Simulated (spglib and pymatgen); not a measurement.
Tb₃CuSnSe₇: a form to analyse

A powder of Tb₃CuSnSe₇ is hexagonal.

Simulated powder pattern, Cu Kα, λ = 1.54184 Å (kinematic, ideal powder, no thermal factors, no anomalous dispersion; the 18 strongest lines at most, above 1 %, up to 2θ = 90°):

```json
[
 {"2θ (°)": "19.95", "I/Imax (%)": "14"},
 {"2θ (°)": "24.23", "I/Imax (%)": "63"},
 {"2θ (°)": "27.41", "I/Imax (%)": "17"},
 {"2θ (°)": "29.22", "I/Imax (%)": "37"},
 {"2θ (°)": "29.90", "I/Imax (%)": "36"},
 {"2θ (°)": "33.19", "I/Imax (%)": "28"},
 {"2θ (°)": "34.14", "I/Imax (%)": "60"},
 {"2θ (°)": "34.92", "I/Imax (%)": "100"},
 {"2θ (°)": "36.39", "I/Imax (%)": "16"},
 {"2θ (°)": "38.49", "I/Imax (%)": "26"},
 {"2θ (°)": "39.02", "I/Imax (%)": "15"},
 {"2θ (°)": "42.96", "I/Imax (%)": "16"},
 {"2θ (°)": "44.95", "I/Imax (%)": "25"},
 {"2θ (°)": "46.58", "I/Imax (%)": "33"},
 {"2θ (°)": "48.94", "I/Imax (%)": "16"},
 {"2θ (°)": "52.24", "I/Imax (%)": "13"},
 {"2θ (°)": "52.94", "I/Imax (%)": "16"},
 {"2θ (°)": "56.51", "I/Imax (%)": "13"}
]
```

**Question.** Index the lines and give the lattice centring and cell parameters.

**Answer.** Centring P, a = 10.278 Å, b = 10.278 Å, c = 6.508 Å, α = 90.00°, β = 90.00°, γ = 120.00°. Lines: 19.95° (2 0 -2 0), 24.23° (2 0 -2 1), 27.41° (0002), 29.22° (1 0 -1 2), 29.90° (2 1 -3 1)+(1 2 -3 1), 33.19° (3 0 -3 1), 34.14° (2 0 -2 2), 34.92° (2 2 -4 0), 36.39° (3 1 -4 0)+(1 3 -4 0), 38.49° (2 1 -3 2)+(1 2 -3 2), 39.02° (1 3 -4 1)+(3 1 -4 1), 42.96° (4 0 -4 1), 44.95° (2 2 -4 2), 46.58° (2 0 -2 3), 48.94° (4 1 -5 1)+(1 4 -5 1), 52.24° (3 0 -3 3), 52.94° (3 2 -5 2)+(2 3 -5 2), 56.51° (2 4 -6 1)+(4 2 -6 1). The structure behind the pattern has space group P6₃ (No. 173); the lines alone need not fix it.

Coordinates from mp-18126 of the Materials Project (computed, not measured). Worked out with spglib and pymatgen to 0.01 Å.
